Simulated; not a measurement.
C$_{3}$H$_{9}$O, charge +3, singlet, geometry from GFN2-xTB of the parent state (a state made from the parent by changing its charge); MP2/STO-3G.

Input for the program:
Input for the program:
```yaml
crystal:
  periodic: [false, false, false]
  atoms:
    - {symbol: O, position_ang: [0.08715392, 1.33685572, -0.19631696]}
    - {symbol: C, position_ang: [-0.00283550, -0.06602501, 0.39656215]}
    - {symbol: H, position_ang: [0.92922117, 1.77037076, 0.05471356]}
    - {symbol: H, position_ang: [0.00850047, 0.04352489, 1.48508442]}
    - {symbol: C, position_ang: [-1.31246006, -0.63431421, -0.08968521]}
    - {symbol: C, position_ang: [1.21739225, -0.80065399, -0.09929074]}
    - {symbol: H, position_ang: [-1.33230123, -0.68098198, -1.17526157]}
    - {symbol: H, position_ang: [1.22274367, -0.84897819, -1.18496275]}
    - {symbol: H, position_ang: [-2.16080137, -0.05243261, 0.26311362]}
    - {symbol: H, position_ang: [2.13726122, -0.33503360, 0.24679442]}
    - {symbol: H, position_ang: [-1.42698001, -1.64464911, 0.29232962]}
    - {symbol: H, position_ang: [1.20152459, -1.81747536, 0.28234952]}
    - {symbol: H, position_ang: [-0.68898007, 1.87676876, 0.06085766]}
basis:
  gaussian:
    orbitals: STO-3G
total_charge: 3
magnetization: {spin_polarized: false}
correlation: {method: mp2}
```

What the program printed (banner, timings and long lists left out):

```
Functional definition: HF
411 factors; integrals over basis functions are off by at most 4.0e-5 eV
mean field evaluation 1: about -5153.5041 eV, gradient 2.9e1 eV
mean field evaluation 2: about -5153.7060 eV, gradient 2.9e1 eV
mean field evaluation 4: about -5156.5214 eV, gradient 2.9e0 eV
mean field evaluation 8: about -5156.6447 eV, gradient 3.8e-1 eV
mean field evaluation 16: about -5156.6562 eV, gradient 1.6e-6 eV
mean field evaluation 32: about -5151.9977 eV, gradient 6.6e0 eV
mean field -5156.65619738 eV, -189.5036199467 hartree, gradient 1.5e-6 eV, S^2 0.000000; 5 other end points of the search recorded, 0 dependent functions left out; unrestricted orbitals would lower it
mean field evaluation 64: about -5159.0208 eV, gradient 6.4e-4 eV
unrestricted determinant -5159.02079261 eV, -189.5905172187 hartree, S^2 1.0053
4 core orbitals not correlated
reference -5156.65619738 eV, -189.5036199467 hartree; 12, 12 occupied and 13, 13 virtual orbitals, 411 factors
second order -7.06586213 eV of doubles, -0.00000000 eV of singles
Total energy: -5163.72205951 eV, -189.7632855905 hartree
```
